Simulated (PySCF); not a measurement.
C₃H₈ClFSi, SMILES C[Si@H](F)CCCl.

Geometry optimised at PBE-D3(BJ)/def2-SVP. The structure was generated by enumeration; whether it is a known compound was not checked. The values are those of a single conformer.

Method: PBE-D3(BJ)/def2-SVP (PySCF).

Frequencies are harmonic and unscaled.

```csv
mode,ν (cm⁻¹),IR (km/mol),moving atoms (share of kinetic energy)
1,41,0.2,"C 34 %, F 23 %, Cl 20 %, H 18 %"
2,79,0.2,"Cl 44 %, F 26 %, C 15 %, H 9 %"
3,148,0.1,"H 82 %, C 13 %"
4,173,1.7,"H 42 %, C 29 %, Si 16 %"
5,174,0.7,"H 31 %, C 27 %, Cl 16 %, F 14 %, Si 12 %"
6,229,12.5,"F 45 %, C 25 %, H 19 %, Si 10 %"
7,277,6.1,"H 39 %, Si 25 %, C 17 %, F 15 %"
8,380,2.2,"C 49 %, H 34 %, Cl 9 %"
9,588,9.8,"C 45 %, H 38 %, Si 10 %"
10,633,8.4,"C 45 %, H 37 %, Cl 16 %"
11,683,16.7,"H 50 %, C 32 %, Si 15 %"
12,701,22.7,"H 56 %, C 27 %, Si 13 %"
13,724,7.3,"H 60 %, C 32 %"
14,747,94.1,"H 42 %, C 32 %, Si 23 %"
15,807,6.1,"H 49 %, F 36 %, Si 9 %"
16,859,144.9,"H 74 %, C 13 %, Si 12 %"
17,890,44.4,"H 60 %, C 21 %, Si 11 %"
18,919,143.1,"H 45 %, Si 27 %, C 16 %, F 12 %"
19,999,11.3,"H 51 %, C 47 %"
20,1080,8.9,H 94 %
21,1144,33.1,"H 59 %, C 40 %"
22,1221,34.1,"H 77 %, C 22 %"
23,1243,13.0,"H 70 %, C 29 %"
24,1261,26.1,"H 82 %, C 18 %"
25,1356,8.3,"H 91 %, C 9 %"
26,1378,2.3,H 96 %
27,1384,4.6,H 96 %
28,1419,1.9,"H 91 %, C 9 %"
29,2168,121.9,H 97 %
30,2964,8.2,H 94 %
31,2975,1.2,H 97 %
32,3003,20.7,H 95 %
33,3026,5.6,"H 91 %, C 9 %"
34,3067,7.7,"H 90 %, C 10 %"
35,3073,3.6,"H 91 %, C 9 %"
36,3081,2.0,"H 91 %, C 9 %"
```
